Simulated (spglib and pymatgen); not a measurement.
CsFeAgF$_{6}$ in Pnma

Space group Pnma (No. 62); a = 7.5864 Å, b = 7.7214 Å, c = 10.8682 Å, α = β = γ = 90.00°

| atom | site | symmetry | x | y | z |
|---|---|---|---|---|---|
| Cs | 4c | .m. | 0.4835 | 0.2500 | 0.1255 |
| Fe | 4a | -1 | 0.0000 | 0.0000 | 0.0000 |
| Ag | 4c | .m. | 0.2035 | 0.7500 | 0.2568 |
| F | 4c | .m. | 0.0517 | 0.2500 | 0.6758 |
| F | 4c | .m. | 0.4420 | 0.2500 | 0.4833 |
| F | 8d | 1 | 0.1298 | 0.0067 | 0.1554 |
| F | 8d | 1 | 0.2193 | 0.0506 | 0.9145 |

**Question.** Expand the sites to the full conventional cell.

**Answer.** 36 atoms, in fractional coordinates:

```tsv
atom	x	y	z
Cs	0.0165	0.7500	0.6255
Cs	0.4835	0.2500	0.1255
Cs	0.5165	0.7500	0.8745
Cs	0.9835	0.2500	0.3745
Fe	0.0000	0.0000	0.0000
Fe	0.0000	0.5000	0.0000
Fe	0.5000	0.0000	0.5000
Fe	0.5000	0.5000	0.5000
Ag	0.2035	0.7500	0.2568
Ag	0.2965	0.2500	0.7568
Ag	0.7035	0.7500	0.2432
Ag	0.7965	0.2500	0.7432
F	0.0517	0.2500	0.6758
F	0.4483	0.7500	0.1758
F	0.5517	0.2500	0.8242
F	0.9483	0.7500	0.3242
F	0.0580	0.7500	0.9833
F	0.4420	0.2500	0.4833
F	0.5580	0.7500	0.5167
F	0.9420	0.2500	0.0167
F	0.1298	0.0067	0.1554
F	0.1298	0.4933	0.1554
F	0.3702	0.5067	0.6554
F	0.3702	0.9933	0.6554
F	0.6298	0.0067	0.3446
F	0.6298	0.4933	0.3446
F	0.8702	0.5067	0.8446
F	0.8702	0.9933	0.8446
F	0.2193	0.0506	0.9145
F	0.2193	0.4494	0.9145
F	0.2807	0.5506	0.4145
F	0.2807	0.9494	0.4145
F	0.7193	0.0506	0.5855
F	0.7193	0.4494	0.5855
F	0.7807	0.5506	0.0855
F	0.7807	0.9494	0.0855
```

Structure: Materials Project mp-1196464, relaxed with DFT. (spglib and pymatgen; tolerance 0.01 Å.)
